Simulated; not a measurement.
## LaNiO3: electronic free energy of the static lattice less the lowest against volume, fitted and tested on a withheld row

System: LaNiO3, 1 La, 1 Ni and 3 O in the cell, space group Pm-3m. From the study “LaNiO3: exchange against strain, a fit and a prediction”.

Method: LDA with U = 6 eV on Ni d; plane-wave spin-polarised DFT, collinear, default PAW files, exchange couplings from one run's states. Settings shared by all rows: cutoff 420 eV, 8×8×8 k-mesh, Fermi-Dirac occupations, smearing width 0.05 eV, search for lower states off, 8×8×8 mesh for the sums, bands up to c48, PAW set soft 2, starting moments 0 1.2 0 0 0 μB. The run is spin-polarised, with a total moment of 1.00 μB a cell. The program's warnings: filled band counts differ across k points. In 1 of the 5 runs the program gave no Tyablikov temperature (mean unsettled).

Each row is one run; the cell is scaled evenly and the fractional positions agree within 0.0002.

The table, with one value held back (times on 4 threads of AMD EPYC 9R45, shared host):

| volume (Å³/atom) | electronic free energy of the static lattice less the lowest (meV/atom) | time |
| --- | --- | --- |
| 10.153 | 20.9 | 12 s |
| 10.801 | 0.0 | 14 s |
| 11.476 | 30.3 | 15 s |
| 12.178 | ? | 16 s |
| 12.909 | 203.7 | 15 s |

Fit the rows given and predict the electronic free energy of the static lattice less the lowest at volume = 12.178 Å³/atom.

**Law.** Energy against volume follows the Birch–Murnaghan form, which is a polynomial in the Eulerian strain: second order (which fixes B′ at 4), a parabola in t = (V/11.476)^(−2/3) − 1. In symbols, E = c0 + c1 t + c2 t², with electronic free energy of the static lattice less the lowest in meV/atom.

**Fit.** Least squares on 4 rows gives c0 = 29.808, c1 = -1272.67 and c2 = 13697.

| volume (Å³/atom) | t | computed | fit | computed − fit |
| --- | --- | --- | --- | --- |
| 10.153 | 0.085086 | 20.9 | 20.68 | 0.22 |
| 10.801 | 0.04124 | 0.0 | 0.62 | -0.62 |
| 11.476 | 0 | 30.3 | 29.81 | 0.49 |
| 12.909 | -0.075447 | 203.7 | 203.79 | -0.09 |

The slope vanishes at t = 0.04646, so the minimum lies at V = 11.476 × (1 + t)^(−3/2) = 10.72 Å³/atom. There B = V d²E/dV² = (4/9)(1 + t)² (d²E/dt²) / V = 199 GPa.

**Prediction.** At volume = 12.178 Å³/atom, t = -0.038809, so the law predicts 99.83 meV/atom. The computed value is 101.0 meV/atom, 1.17 above the prediction. The row lies between fitted rows, so this is an interpolation.

[Hosts, paths, dates, database ids (printed as entryN), source tags and the programs' standing remarks are cut or masked in the printed files.]

[Where a cell is said to come from a database of computed structures, the database is the Materials Project.]
